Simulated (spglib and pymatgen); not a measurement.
## CdNi: a form to analyse

Space group Fd-3m, origin choice 1 (No. 227); a = b = c = 11.3719 Å, α = β = γ = 90.00°

```tsv
atom	site	symmetry	x	y	z
Cd	48f	2.mm	0.0000	0.0000	0.3017
Ni	32e	.3m	0.3265	0.3265	0.3265
Ni	16c	.-3m	0.1250	0.1250	0.1250
```

Question: List the strongest reflections for Cu Kα radiation (λ = 1.54184 Å).

Answer: Simulated powder pattern, Cu Kα, λ = 1.54184 Å (kinematic, ideal powder, no thermal factors, no anomalous dispersion; the 30 strongest lines at most, above 1 %, up to 2θ = 90°):

```
2θ (°)  d (Å)  I/Imax (%)             hkl
------  -----  ----------  --------------
22.11   4.021         2.1           (220)
31.47   2.843          16           (400)
34.37   2.609          22           (331)
38.79   2.321          44           (422)
41.25   2.189         100     (511)+(333)
45.10   2.010          33           (440)
48.00   1.895         7.3           (442)
52.79   1.734         1.0           (533)
53.45   1.714         4.5           (622)
57.91   1.592         8.4     (551)+(711)
62.76   1.480         5.8     (731)+(553)
67.41   1.389          12           (733)
70.23   1.340          38     (822)+(660)
71.90   1.313         9.3     (555)+(751)
76.28   1.248         4.5     (753)+(911)
76.83   1.241         1.5           (842)
78.98   1.212         1.0           (664)
84.83   1.143          16     (933)+(771)
87.47   1.115         5.6  (10 2 0)+(862)
89.05   1.099         7.5     (773)+(951)
89.58   1.094         3.0  (10 2 2)+(666)
```

The structure is the DFT-relaxed one (GGA, GGA+U or r2SCAN) of Materials Project entry mp-985556. Analysis: spglib and pymatgen, 0.01 Å.
